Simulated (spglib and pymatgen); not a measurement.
This cell was written in a non-standard basis with a shifted origin.

```
CELL_PARAMETERS angstrom
     -5.58274     3.71655     0.70825
      8.71505    -6.16805     4.73787
      1.97572     2.93277     0.18382
ATOMIC_POSITIONS crystal
  Ge 0.34824 0.64505 0.16326
  Ge 0.34824 0.31172 0.16326
  Ge 0.34824 0.97839 0.66326
  Pt 0.63131 0.26146 0.16326
  Pt 0.63131 0.97839 0.16326
  Pt 0.97004 0.60019 0.66326
  Pt 0.97004 0.97839 0.66326
  Pt 0.78208 0.69531 0.16326
  Pt 0.10463 0.35658 0.66326
```

**Question.** What is the symmetry of this crystal? Give space group, standard cell and sites.

**Answer.** Hexagonal, point group -6m2, Pearson symbol hP9; the primitive cell holds 9 atoms. Sites, in one of the equivalent choices of origin:

Space group P-62m (No. 189); a = 6.744 Å, b = 6.744 Å, c = 3.541 Å, α = 90.00°, β = 90.00°, γ = 120.00°

```csv
atom,site,symmetry,x,y,z
Ge,2c,-6..,0.3333,0.6667,0.0000
Ge,1b,-62m,0.0000,0.0000,0.5000
Pt,3g,m2m,0.3782,0.3782,0.5000
Pt,3f,m2m,0.0000,0.2831,0.0000
```

Structure: Materials Project mp-20061, relaxed with DFT. Worked out with spglib and pymatgen to 0.01 Å.
